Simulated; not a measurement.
Time series of an NVE run of Al (fcc), cell Al108, begun in the crystal structure [in the run: it stayed crystalline; density 2.54 g/cm³, volume +6 % from the start crystal's]. Method: PBE (plane waves, PAW). Free energies are counted from the first row's. On the run's last frame a denser k-mesh moved the forces by 0.049 eV/Å rms, the static pressure by 0.08 GPa and the free energy by -5 meV/atom, which is about how far such values are converged.

| t (fs) | F − F0 (eV) | E_kin (eV) | P (GPa) |
|---|---|---|---|
| 0.0 | 0.000 | 12.154 | 0.21 |
| 36.0 | -0.343 | 12.498 | 0.05 |
| 72.0 | 1.448 | 10.708 | 0.52 |
| 108.0 | -0.381 | 12.534 | 0.01 |
| 144.0 | 0.195 | 11.959 | 0.11 |
| 180.0 | -0.590 | 12.742 | -0.03 |
| 216.0 | -0.223 | 12.376 | 0.12 |
| 252.0 | 0.439 | 11.716 | 0.25 |
| 288.0 | 0.686 | 11.471 | 0.23 |
| 324.0 | 0.041 | 12.113 | 0.15 |
| 360.0 | 0.694 | 11.460 | 0.32 |
| 396.0 | 0.464 | 11.691 | 0.26 |
| 432.0 | -0.087 | 12.242 | 0.01 |
| 468.0 | -0.310 | 12.464 | -0.03 |
| 504.0 | 0.134 | 12.020 | 0.23 |
| 540.0 | 0.691 | 11.463 | 0.33 |
| 576.0 | 0.153 | 12.002 | 0.12 |
| 612.0 | 0.418 | 11.737 | 0.23 |
| 648.0 | 1.083 | 11.074 | 0.40 |
| 684.0 | 0.456 | 11.699 | 0.33 |
| 720.0 | -0.070 | 12.225 | 0.13 |
| 756.0 | -0.841 | 12.994 | -0.07 |
| 792.0 | 0.690 | 11.464 | 0.35 |
| 828.0 | 1.199 | 10.957 | 0.50 |
| 864.0 | -0.554 | 12.707 | 0.01 |
| 900.0 | -0.336 | 12.490 | 0.10 |
| 936.0 | 0.465 | 11.689 | 0.26 |
| 972.0 | 1.169 | 10.985 | 0.45 |
| 1008.0 | 0.121 | 12.032 | 0.10 |
| 1044.0 | -0.847 | 13.000 | -0.16 |
| 1080.0 | -0.136 | 12.289 | -0.01 |
| 1116.0 | 0.487 | 11.667 | 0.22 |
| 1152.0 | 0.783 | 11.371 | 0.24 |
| 1188.0 | -0.622 | 12.776 | -0.18 |
| 1224.0 | 0.611 | 11.543 | 0.18 |
| 1260.0 | 0.161 | 11.992 | 0.27 |
| 1296.0 | 1.136 | 11.019 | 0.49 |
| 1332.0 | -0.671 | 12.824 | 0.06 |
| 1368.0 | 0.282 | 11.872 | 0.26 |
| 1404.0 | 0.398 | 11.756 | 0.21 |
| 1440.0 | -0.199 | 12.351 | -0.01 |
| 1476.0 | -0.354 | 12.505 | 0.05 |
| 1512.0 | 0.193 | 11.961 | 0.20 |
| 1548.0 | -0.248 | 12.402 | 0.02 |
| 1584.0 | 0.884 | 11.271 | 0.24 |
| 1620.0 | 0.933 | 11.222 | 0.39 |
| 1656.0 | -0.389 | 12.541 | 0.11 |
| 1692.0 | 0.255 | 11.900 | 0.24 |
| 1728.0 | 1.056 | 11.101 | 0.41 |
| 1764.0 | 0.237 | 11.916 | 0.21 |
| 1800.0 | -0.519 | 12.672 | 0.00 |
| 1836.0 | 0.958 | 11.198 | 0.41 |
| 1872.0 | 0.354 | 11.800 | 0.26 |
| 1908.0 | -0.333 | 12.486 | 0.08 |
| 1944.0 | 0.451 | 11.701 | 0.31 |
| 1980.0 | -0.346 | 12.499 | 0.16 |
| 2016.0 | 0.021 | 12.133 | 0.24 |
| 2052.0 | 1.700 | 10.456 | 0.66 |
| 2088.0 | 0.296 | 11.858 | 0.19 |
| 2124.0 | -0.468 | 12.619 | 0.05 |
| 2160.0 | 0.022 | 12.131 | 0.08 |
| 2196.0 | 0.694 | 11.461 | 0.26 |
| 2232.0 | -0.276 | 12.427 | 0.04 |
| 2268.0 | 0.442 | 11.712 | 0.22 |
| 2304.0 | 0.343 | 11.812 | 0.18 |
| 2340.0 | 0.529 | 11.625 | 0.30 |
| 2376.0 | 0.169 | 11.986 | 0.14 |
| 2412.0 | 1.293 | 10.862 | 0.32 |

Q: Estimate the mean temperature and pressure of the run and judge its energy conservation.

A: With 3N − 3 = 321 degrees of freedom, T = 2⟨E_kin⟩/((3N − 3)k_B) = 863 ± 2 K over all steps; mean pressure 0.19 ± 0.02 GPa; F + E_kin drifts by -0.01 meV/atom per ps, negligible against the kinetic energy of 111 meV/atom.
